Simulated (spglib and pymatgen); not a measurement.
**BaSn3Pd: a form to analyse**

An unreduced description of a crystal follows.

```cif
data_BaPdSn3
_chemical_formula_sum 'Ba1 Pd1 Sn3'
_space_group_name_H-M_alt 'P 1'
_space_group_IT_number 1
_cell_length_a 4.93675
_cell_length_b 6.62875
_cell_length_c 4.93675
_cell_angle_alpha 68.138
_cell_angle_beta 90.000
_cell_angle_gamma 68.138
loop_
_space_group_symop_operation_xyz
  'x, y, z'
loop_
_atom_site_label
_atom_site_type_symbol
_atom_site_fract_x
_atom_site_fract_y
_atom_site_fract_z
_atom_site_occupancy
Ba1 Ba 0.75058 0.76165 0.07928 1
Pd1 Pd 0.10019 0.06243 0.42889 1
Sn1 Sn 0.33801 0.58679 0.66671 1
Sn2 Sn 0.00103 0.26075 0.82973 1
Sn3 Sn 0.50103 0.26075 0.32973 1
```

Question: What is the symmetry of this crystal? Give space group, standard cell and sites.

Answer: Tetragonal, point group 4mm, Pearson symbol tI10; the primitive cell holds 5 atoms. Sites, in one of the equivalent choices of origin:

Space group I4mm (No. 107); a = b = 4.937 Å, c = 11.270 Å, α = β = γ = 90.00°

```
atom  site  symmetry       x       y       z
----  ----  --------  ------  ------  ------
Ba      2a       4mm  0.0000  0.0000  0.0000
Sn      4b      2mm.  0.0000  0.5000  0.2495
Sn      2a       4mm  0.0000  0.0000  0.4126
Pd      2a       4mm  0.0000  0.0000  0.6504
```

Coordinates from mp-11269 of the Materials Project (computed, not measured). By spglib and pymatgen, symprec 0.01 Å.
